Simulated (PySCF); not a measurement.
Gas-phase reaction: 2 Al(CH3)2Cl + C = 2 AlH2Cl + C5H8 (cyclic)

Computed with PySCF and rigid-rotor harmonic-oscillator thermochemistry at 1 bar. † marks an energy on the PBE0/def2-TZVP geometry and frequencies; other levels use their own. 6-31G* has spherical d functions here. Open shells (unrestricted): C (multiplicity 3, electronic degeneracy 9); the rest are closed-shell singlets. Spin-orbit splitting is ignored; it lowers the true energy and changes the entropy of C. B3LYP is the form with VWN-RPA correlation. Methyl groups turn as free rotors in Al(CH3)2Cl. Al(CH3)2Cl, AlH2Cl: computed as isolated molecules; such fragments, hydroxides, amides, oligomers or adducts are transient or little studied in the gas. The harmonic model lacks anharmonicity and excited electronic states, which grow with temperature; levels with a mode under 35 cm⁻¹ are left out.

ΔH° and ΔS° at 298 K: B3LYP/6-31G* -428 kJ, -51 J/K; B3LYP/def2-TZVP† -408 kJ, -53 J/K; HF/def2-TZVP† -266 kJ, -53 J/K; PBE/def2-SVP -478 kJ, -54 J/K; PBE0/def2-SVP† -453 kJ, -53 J/K; r2SCAN/def2-TZVP† -399 kJ, -53 J/K.

Question: With the heat capacities included, give log10 K (1 bar) at 500, 1000, 1200, 1400, 2500 K from B3LYP/6-31G*, B3LYP/def2-TZVP†, HF/def2-TZVP†, PBE/def2-SVP, PBE0/def2-SVP†, r2SCAN/def2-TZVP†.

Answer: 
```tsv
T (K)	B3LYP/6-31G*	B3LYP/def2-TZVP†	HF/def2-TZVP†	PBE/def2-SVP	PBE0/def2-SVP†	r2SCAN/def2-TZVP†
500	42.0	39.7	24.9	46.9	44.4	38.7
1000	19.3	18.1	10.7	21.7	20.4	17.6
1200	15.6	14.5	8.3	17.5	16.4	14.1
1400	12.9	11.9	6.6	14.5	13.6	11.6
2500	5.9	5.2	2.3	6.7	6.2	5.0
```
